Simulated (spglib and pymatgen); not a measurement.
A powder of YbBi$_{2}$IO$_{4}$ is tetragonal.

Simulated powder pattern, Cu Kα, λ = 1.54184 Å (kinematic, ideal powder, no thermal factors, no anomalous dispersion; the 18 strongest lines at most, above 1 %, up to 2θ = 90°):

| 2θ (°) | I/Imax (%) |
|---|---|
| 9.08 | 5.9 |
| 18.21 | 2.5 |
| 22.52 | 2.3 |
| 29.12 | 100 |
| 32.07 | 32 |
| 36.91 | 11 |
| 45.98 | 17 |
| 49.68 | 27 |
| 55.36 | 34 |
| 60.37 | 12 |
| 61.79 | 12 |
| 67.06 | 5.6 |
| 74.73 | 7.2 |
| 76.28 | 6.0 |
| 79.09 | 5.6 |
| 80.35 | 12 |
| 87.38 | 4.7 |
| 87.89 | 11 |

Index the lines and give the lattice centring and cell parameters.

Centring P, a = b = 3.9474 Å, c = 9.7409 Å, α = β = γ = 90.00°. Lines: 9.08° (001), 18.21° (002), 22.52° (100), 29.12° (102), 32.07° (110), 36.91° (004), 45.98° (200), 49.68° (114), 55.36° (212), 60.37° (204), 61.79° (106), 67.06° (220), 74.73° (302), 76.28° (310), 79.09° (224), 80.35° (216), 87.38° (118), 87.89° (314). The structure behind the pattern has space group P4/mmm (No. 123); the lines alone need not fix it.

Structure: Materials Project mp-628599, relaxed with DFT. Analysis: spglib and pymatgen, 0.01 Å.
